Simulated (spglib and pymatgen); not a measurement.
```cif
data_Eu4Ge8Ir4
_chemical_formula_sum 'Eu4 Ge8 Ir4'
_space_group_name_H-M_alt 'Cmcm'
_space_group_IT_number 63
_space_group_name_Hall '-C 2c 2'
_cell_length_a 4.45761
_cell_length_b 17.33503
_cell_length_c 4.26743
_cell_angle_alpha 90.000
_cell_angle_beta 90.000
_cell_angle_gamma 90.000
loop_
_atom_site_label
_atom_site_type_symbol
_atom_site_symmetry_multiplicity
_atom_site_Wyckoff_symbol
_atom_site_fract_x
_atom_site_fract_y
_atom_site_fract_z
_atom_site_occupancy
Eu1 Eu 4 c 0.00000 0.10631 0.75000 1
Ge1 Ge 4 c 0.00000 0.54099 0.25000 1
Ge2 Ge 4 c 0.00000 0.24715 0.25000 1
Ir1 Ir 4 c 0.00000 0.68004 0.25000 1
```

Q: What layers does a cut along (011) meet, and what is the surface unit cell?

A: Surface mesh 4.458 Å × 17.853 Å, angle 90.0°, area 79.58 Å². The stacking repeats (up to a lateral shift) every 2.072 Å. Layers (atoms within 0.1 Å grouped), per mesh:

```csv
layer,height (Å),atoms,gap to next (Å)
1,0.00,Ge,0.27
2,0.27,Eu,0.31
3,0.58,Ir,0.29
4,0.87,Ge2,0.29
5,1.16,Ir,0.31
6,1.46,Eu,0.27
7,1.73,Ge,0.34
```

Structure: Materials Project mp-613206, relaxed with DFT. (spglib and pymatgen; tolerance 0.01 Å.)
